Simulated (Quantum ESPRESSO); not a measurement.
**Cs$_{2}$AlInCl$_{6}$: field gradients at the nuclei**

```
AlCs2InCl6
1.0
    0.00000     5.43900     5.43900
    5.43900     0.00000     5.43900
    5.43900     5.43900     0.00000
Cs Al In Cl
2 1 1 6
Cartesian
  8.15849   8.15849   8.15849
  2.71950   2.71950   2.71950
  0.00000   0.00000   0.00000
  5.43899   5.43899   5.43899
  2.36085   5.43899   5.43900
  8.51714   5.43900   5.43900
  5.43899   2.36085   5.43900
  5.43899   8.51714   5.43900
  5.43899   5.43900   2.36085
  5.43899   5.43899   8.51714
```
The cell comes from the Materials Project (a computed structure). It is Cs2AlInCl6 in Fm-3m; whether this form has been observed was not checked. Stability against distortions was not tested.

Principal values are ordered |Vxx| ≤ |Vyy| ≤ |Vzz|, η = (Vxx − Vyy)/Vzz, and C_Q = eQVzz/h is given by its size. Cores are frozen. Against all-electron runs on small test molecules, this scheme's |Vzz| missed by −3 to −9 % on Cl.

Quadrupole moments taken as inputs (sizes, barn, from the tables of PySCF and pymatgen): ¹³³Cs 0.00343, ²⁷Al 0.1466, ¹¹⁵In 0.77, ³⁵Cl 0.0817.

Question: What do the calculations give at each independent site (field gradients by the PAW reconstruction of the field gradient on a scalar-relativistic PBE ground state (a modified build of Quantum ESPRESSO, JTH datasets), 25 Ha, k-mesh 4×4×4 through Γ)?

Answer: 
| site | site symmetry | Vzz (a.u.) | η_Q | ∣C_Q∣ (MHz) |
|---|---|---|---|---|
| Cs (atoms 1, 2) | -43m | 0 | – | 0 (¹³³Cs) |
| Al (atom 3) | m-3m | 0 | – | 0 (²⁷Al) |
| In (atom 4) | m-3m | 0 | – | 0 (¹¹⁵In) |
| Cl (atoms 5, 6, 7, 8, 9, 10) | 4mm | 1.260 | 0.00 | 24.2 (³⁵Cl) |
